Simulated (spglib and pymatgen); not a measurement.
# RbV₃Cd₄O₁₂: one structure

Data:

```cif
data_Cd8O24Rb2V6
_chemical_formula_sum 'Rb2 V6 Cd8 O24'
_space_group_name_H-M_alt 'P 1'
_space_group_IT_number 1
_cell_length_a 9.56836
_cell_length_b 9.56836
_cell_length_c 7.19674
_cell_angle_alpha 107.099
_cell_angle_beta 107.099
_cell_angle_gamma 91.965
loop_
_space_group_symop_operation_xyz
  'x, y, z'
loop_
_atom_site_label
_atom_site_type_symbol
_atom_site_fract_x
_atom_site_fract_y
_atom_site_fract_z
_atom_site_occupancy
Rb1 Rb 0.02600 0.97280 0.74960 1
Rb2 Rb 0.97280 0.02600 0.24960 1
V1 V 0.29660 0.70360 0.75040 1
V2 V 0.70360 0.29660 0.25040 1
V3 V 0.87050 0.64890 0.85930 1
V4 V 0.64890 0.87050 0.35930 1
V5 V 0.35010 0.12810 0.63920 1
V6 V 0.12810 0.35010 0.13920 1
Cd1 Cd 0.73620 0.26460 0.75160 1
Cd2 Cd 0.26460 0.73620 0.25160 1
Cd3 Cd 0.06140 0.38480 0.64930 1
Cd4 Cd 0.38480 0.06140 0.14930 1
Cd5 Cd 0.61670 0.93610 0.85000 1
Cd6 Cd 0.93610 0.61670 0.35000 1
Cd7 Cd 0.48620 0.47620 0.53010 1
Cd8 Cd 0.47620 0.48620 0.03010 1
O1 O 0.81790 0.81990 0.86800 1
O2 O 0.81990 0.81790 0.36800 1
O3 O 0.18050 0.18250 0.63250 1
O4 O 0.18250 0.18050 0.13250 1
O5 O 0.28550 0.52390 0.77290 1
O6 O 0.52390 0.28550 0.27290 1
O7 O 0.47250 0.71470 0.72560 1
O8 O 0.71470 0.47250 0.22560 1
O9 O 0.17890 0.73010 0.53020 1
O10 O 0.73010 0.17890 0.03020 1
O11 O 0.26990 0.82190 0.96970 1
O12 O 0.82190 0.26990 0.46970 1
O13 O 0.00580 0.67040 0.09790 1
O14 O 0.67040 0.00580 0.59790 1
O15 O 0.32860 0.99460 0.40190 1
O16 O 0.99460 0.32860 0.90190 1
O17 O 0.71450 0.51550 0.78920 1
O18 O 0.51550 0.71450 0.28920 1
O19 O 0.48140 0.29000 0.70870 1
O20 O 0.29000 0.48140 0.20870 1
O21 O 0.95940 0.60280 0.67500 1
O22 O 0.60280 0.95940 0.17500 1
O23 O 0.39720 0.04160 0.82470 1
O24 O 0.04160 0.39720 0.32470 1
```

### Question
Determine the space group and list the independent atoms.

### Answer
Monoclinic, point group m, Pearson symbol mS80; the primitive cell holds 40 atoms. Sites, in one of the equivalent choices of origin:

Space group Cc (No. 9); a = 13.2977 Å, b = 13.7617 Å, c = 7.1967 Å, α = 90.00°, β = 115.03°, γ = 90.00°

| atom | site | symmetry | x | y | z |
|---|---|---|---|---|---|
| Rb | 4a | 1 | 0.0006 | 0.0266 | 0.7504 |
| V | 4a | 1 | 0.4999 | 0.2035 | 0.2496 |
| V | 4a | 1 | 0.2403 | 0.1108 | 0.6407 |
| V | 4a | 1 | 0.2609 | 0.3890 | 0.3608 |
| Cd | 4a | 1 | 0.4996 | 0.2358 | 0.7484 |
| Cd | 4a | 1 | 0.2769 | 0.6617 | 0.3507 |
| Cd | 4a | 1 | 0.2236 | 0.1597 | 0.1500 |
| Cd | 4a | 1 | 0.0188 | 0.4950 | 0.4699 |
| O | 4a | 1 | 0.1811 | 0.0010 | 0.1320 |
| O | 4a | 1 | 0.3185 | 0.5010 | 0.3675 |
| O | 4a | 1 | 0.0953 | 0.6192 | 0.2271 |
| O | 4a | 1 | 0.4064 | 0.1211 | 0.2744 |
| O | 4a | 1 | 0.0455 | 0.2244 | 0.9698 |
| O | 4a | 1 | 0.4541 | 0.2760 | 0.0303 |
| O | 4a | 1 | 0.1619 | 0.1677 | 0.4021 |
| O | 4a | 1 | 0.3384 | 0.6670 | 0.0981 |
| O | 4a | 1 | 0.3850 | 0.0995 | 0.7108 |
| O | 4a | 1 | 0.1143 | 0.4043 | 0.2913 |
| O | 4a | 1 | 0.2189 | 0.1783 | 0.8250 |
| O | 4a | 1 | 0.2806 | 0.3222 | 0.1753 |

The structure is the DFT-relaxed one (GGA, GGA+U or r2SCAN) of Materials Project entry mp-1219122. Analysis: spglib and pymatgen, 0.01 Å.
